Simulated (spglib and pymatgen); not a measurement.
An unreduced description of a crystal follows.

```xyz
6
Lattice="0.0000 0.0000 7.2366 0.0000 -6.8682 7.2366 2.1471 3.4341 -3.6183" Properties=species:S:1:pos:R:3 pbc="T T T"
Cu     0.7075     0.7867     0.9034
Cu     0.7075    -2.6442     5.7403
Cu     0.7075    -3.3646     8.1400
Cu     0.7075     0.0663     5.7403
Gd     0.7075    -1.2890     3.0120
Y      0.7075    -4.7231    10.8575
```

Question: Find the space group, the conventional cell and the occupied Wyckoff positions.

Answer: Orthorhombic, point group mm2, Pearson symbol oI12; the primitive cell holds 6 atoms. Sites, in one of the equivalent choices of origin:

Space group Imm2 (No. 44); a = 4.2942 Å, b = 6.8682 Å, c = 7.2366 Å, α = 90.00°, β = 90.00°, γ = 90.00°

| atom | site | symmetry | x | y | z |
|---|---|---|---|---|---|
| Y | 2b | mm2 | 0.5000 | 0.0000 | 0.0416 |
| Gd | 2a | mm2 | 0.0000 | 0.0000 | 0.4575 |
| Cu | 4d | m.. | 0.0000 | 0.1973 | 0.8345 |
| Cu | 4d | m.. | 0.0000 | 0.3022 | 0.1661 |

Structure: Materials Project mp-1224747, relaxed with DFT. (spglib and pymatgen; tolerance 0.01 Å.)
